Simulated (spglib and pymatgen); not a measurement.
```cif
data_Ga8Ni24Sm12
_chemical_formula_sum 'Sm12 Ga8 Ni24'
_space_group_name_H-M_alt 'Im-3m'
_space_group_IT_number 229
_space_group_name_Hall '-I 4 2 3'
_cell_length_a 8.92315
_cell_length_b 8.92315
_cell_length_c 8.92315
_cell_angle_alpha 90.000
_cell_angle_beta 90.000
_cell_angle_gamma 90.000
loop_
_atom_site_label
_atom_site_type_symbol
_atom_site_symmetry_multiplicity
_atom_site_Wyckoff_symbol
_atom_site_fract_x
_atom_site_fract_y
_atom_site_fract_z
_atom_site_occupancy
Sm1 Sm 12 e 0.00000 0.00000 0.29214 1
Ga1 Ga 8 c 0.25000 0.25000 0.25000 1
Ni1 Ni 24 h 0.00000 0.33521 0.33521 1
```

Task: Describe the stacking of atomic layers parallel to (001) and the surface mesh of an ideal cut.

Result: Surface mesh 8.923 Å × 8.923 Å, angle 90.0°, area 79.62 Å². The stacking repeats (up to a lateral shift) every 4.462 Å. Layers (atoms within 0.1 Å grouped), per mesh:

| layer | height (Å) | atoms | gap to next (Å) |
|---|---|---|---|
| 1 | 0.00 | Ni4 | 0.38 |
| 2 | 0.38 | Sm | 0.38 |
| 3 | 0.76 | Ga4 | 0.38 |
| 4 | 1.14 | Sm | 0.38 |
| 5 | 1.52 | Ni4 | 1.47 |
| 6 | 2.99 | Ni4 Sm4 | 1.47 |

Structure: Materials Project mp-504614, relaxed with DFT. Worked out with spglib and pymatgen to 0.01 Å.
